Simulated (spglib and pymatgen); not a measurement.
Space group Fm-3m (No. 225); a = b = c = 8.107 Å, α = β = γ = 90.00°

```json
[
 {"atom": "Na", "site": "4a", "symmetry": "m-3m", "x": "0.0000", "y": "0.0000", "z": "0.0000"},
 {"atom": "Eu", "site": "4b", "symmetry": "m-3m", "x": "0.5000", "y": "0.5000", "z": "0.5000"},
 {"atom": "Nb", "site": "8c", "symmetry": "-43m", "x": "0.2500", "y": "0.2500", "z": "0.2500"},
 {"atom": "O", "site": "24d", "symmetry": "m.mm", "x": "0.0000", "y": "0.2500", "z": "0.2500"}
]
```

### Question
Which lines does a powder of this crystal give with Mo Kα radiation (λ = 0.71073 Å)?

### Answer
Simulated powder pattern, Mo Kα, λ = 0.71073 Å (kinematic, ideal powder, no thermal factors, no anomalous dispersion; the 30 strongest lines at most, above 1 %, up to 2θ = 45°):

```
2θ (°)  d (Å)  I/Imax (%)          hkl
------  -----  ----------  -----------
8.71    4.681          31        (111)
10.06   4.054         3.0        (200)
14.24   2.866         100        (220)
16.72   2.444          20        (311)
17.47   2.340         2.5        (222)
20.20   2.027          38        (400)
22.03   1.860         9.4        (331)
24.80   1.655          45        (422)
26.33   1.560         7.6  (511)+(333)
28.71   1.433          25        (440)
30.06   1.370         7.7        (531)
32.19   1.282          21        (620)
33.41   1.236         2.8        (533)
35.36   1.170         8.2        (444)
36.48   1.135         4.3  (711)+(551)
38.30   1.083          24        (642)
39.35   1.055         5.0  (731)+(553)
41.06   1.013         3.6        (800)
42.05   0.990         1.4        (733)
43.67   0.955          11  (822)+(660)
44.62   0.936         2.6  (751)+(555)
```

Coordinates from mp-1519267 of the Materials Project (computed, not measured). Worked out with spglib and pymatgen to 0.01 Å.
